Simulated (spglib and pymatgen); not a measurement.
KHCO3: monoclinic, a = 3.6524 Å, b = 5.6065 Å, c = 15.0017 Å, α = 90.00°, β = 103.74°, γ = 90.00°.

### Question
Compute d for (3 -2 3) and (302) and their interplanar angle.

### Answer
d(3 -2 3) = 1.017 Å, d(302) = 1.126 Å, angle between normals 21.6°; both lie in the zone [-4 3 6].

### Question
Give the spacings of the planes (132) and (-1 -1 3) and the angle between them.

### Answer
d(132) = 1.575 Å, d(-1 -1 3) = 2.816 Å, angle between normals 129.1°; both lie in the zone [11 -5 2].

### Question
Give the spacings of the planes (-1 1 1) and (3 -2 -1) and the angle between them.

### Answer
d(-1 1 1) = 3.060 Å, d(3 -2 -1) = 1.105 Å, angle between normals 167.1°; both lie in the zone [1 2 -1].

Structure: Materials Project mp-634431, relaxed with DFT. By spglib and pymatgen, symprec 0.01 Å.
